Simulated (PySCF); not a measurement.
A structure optimised at PBE-D3(BJ)/def2-SVP, used in a PySCF frequency run:

```xyz
10

Al    -0.9353    -0.3492     0.0656
As     0.7946     1.3252     0.4604
H      1.7493     0.2044     0.9146
H      0.2525     1.5187     1.8917
H     -2.4732    -0.2186     0.4993
O     -0.4455    -1.7225    -0.8425
C     -1.0588    -2.8776    -1.3502
H     -0.9431    -2.9260    -2.4566
H     -0.5804    -3.7911    -0.9301
H     -2.1500    -2.9333    -1.1227
```

Question: Write its SMILES and formula.

Answer: C[O][AlH][AsH2], CH₆AlAsO

Question: What are its rotational constants (standard atomic weights)?

Answer: 14.431, 1.1332, 1.0679 GHz
